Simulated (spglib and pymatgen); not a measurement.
Space group Cmcm (No. 63); a = 3.922 Å, b = 28.733 Å, c = 7.744 Å, α = β = γ = 90.00°

```
atom  site  symmetry       x       y       z
----  ----  --------  ------  ------  ------
Ba      4c       m2m  0.0000  0.7350  0.2500
La      4c       m2m  0.0000  0.4231  0.2500
La      4c       m2m  0.0000  0.5745  0.2500
Ti      4a     2/m..  0.0000  0.0000  0.0000
Ti      8f       m..  0.0000  0.1468  0.0008
O       4b     2/m..  0.0000  0.5000  0.0000
O       4c       m2m  0.0000  0.0037  0.2500
O       4c       m2m  0.0000  0.1292  0.2500
O       4c       m2m  0.0000  0.1369  0.7500
O       8f       m..  0.0000  0.0676  0.5133
O       8f       m..  0.0000  0.2079  0.0278
O       8f       m..  0.0000  0.6329  0.0037
```

With the formal charges Ba +2, La +3, Ti +4, O -2, give the electrostatic site potentials and the Ewald energy per formula unit.

Ewald energy -604.12 eV per BaLa2Ti3O10 (-58289 kJ/mol). Potentials: Ba (4c) -25.66 V, La (4c at 0.000, 0.423, 0.250) -24.09 V, La (4c at 0.000, 0.575, 0.250) -24.17 V, Ti (4a) -39.72 V, Ti (8f) -46.58 V, O (4b) 30.03 V, O (4c at 0.000, 0.004, 0.250) 30.29 V, O (4c at 0.000, 0.129, 0.250) 23.77 V, O (4c at 0.000, 0.137, 0.750) 23.51 V, O (8f at 0.000, 0.068, 0.513) 26.75 V, O (8f at 0.000, 0.208, 0.028) 16.23 V, O (8f at 0.000, 0.633, 0.004) 23.38 V (zero of potential: the cell average). This is the point-charge term alone, without repulsion, polarisation or covalency.

Coordinates from mp-1202623 of the Materials Project (computed, not measured). By spglib and pymatgen, symprec 0.01 Å.
